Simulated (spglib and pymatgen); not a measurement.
```yaml
crystal:
  lattice:
    - [-3.43683, 6.86339, 3.04744]
    - [3.43683, -6.86339, 3.04744]
    - [3.43683, 6.86339, -3.04744]
  atoms:
    - { symbol: Ce, position: [0.40640, 0.67576, 0.08216] }
    - { symbol: Ce, position: [0.59360, 0.32424, 0.91784] }
    - { symbol: Ce, position: [0.09360, 0.17576, 0.26936] }
    - { symbol: Ce, position: [0.90640, 0.82424, 0.73064] }
    - { symbol: N, position: [0.25000, 0.25000, 0.00000] }
    - { symbol: N, position: [0.75000, 0.75000, 0.00000] }
    - { symbol: Cl, position: [0.25000, 0.75000, 0.50000] }
    - { symbol: Cl, position: [0.75000, 0.25000, 0.50000] }
    - { symbol: Cl, position: [0.19824, 0.81566, 0.01390] }
    - { symbol: Cl, position: [0.80176, 0.18434, 0.98610] }
    - { symbol: Cl, position: [0.30176, 0.31566, 0.61742] }
    - { symbol: Cl, position: [0.69824, 0.68434, 0.38258] }
```

Give the reciprocal lattice vectors (with 2π) and the volume of the Brillouin zone.

rows in 1/Å:
```
0.0000  0.4577  1.0309
0.9141  0.0000  1.0309
0.9141  0.4577  0.0000
```

Zone volume 0.8627 Å⁻³.

Reduce the Γ-centred 7×7×7 Monkhorst–Pack mesh by symmetry and time reversal: how many points are left?

64 of 343.

The structure is the DFT-relaxed one (GGA, GGA+U or r2SCAN) of Materials Project entry mp-1101996. Analysis: spglib and pymatgen, 0.01 Å.
